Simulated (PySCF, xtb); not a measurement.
C₃H₆O₂Si, SMILES C[C@H]1O[SiH2]C1=O.

Harmonic wavenumbers (cm⁻¹) from GFN2-xTB (xtb 6.7.1) at its own minimum, in rising order: 92, 173, 183, 307, 377, 388, 513, 540, 611, 626, 668, 773, 833, 885, 932, 1008, 1081, 1112, 1201, 1264, 1387, 1467, 1485, 1828, 2325, 2345, 2920, 3035, 3038, 3045.

Problem. What does PBE0-D3(BJ)/def2-SVP run with PySCF give at its own minimum? (An estimate is asked for; the answer gives what the named calculation found.)

Solution. 89, 204, 218, 322, 379, 398, 542, 618, 648, 696, 775, 836, 891, 948, 975, 1024, 1119, 1142, 1266, 1337, 1380, 1451, 1465, 1922, 2235, 2244, 3039, 3062, 3165, 3174. Paired by order, the mean absolute difference is 53 cm⁻¹ and the zero-point energies are 52.1 and 53.7 kcal/mol.
